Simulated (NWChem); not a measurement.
|  | SMILES | formula | geometry optimised at |
|---|---|---|---|
| A | CC(Cl)=C=CF | C4H4ClF | PBE-D3(BJ)/def2-SVP |
| B | [GeH3][NH]C | CH7GeN | PBE0/def2-SVP |
| C | CO[Si@H](N)F | CH6FNOSi | B3LYP/6-31G* (spherical d) |
| D | [GeH2]([Cl])[C](=O)O | CH3ClGeO2 | PBE0/def2-SVP |

### Question
Rank by dipole moment, lowest first, as NWChem gives it at M06-L/6-31G*. Flexible species stand in one conformer each, which need not be the lowest.

### Answer
B (0.86 D), D (1.24 D), A (2.02 D), C (2.49 D)
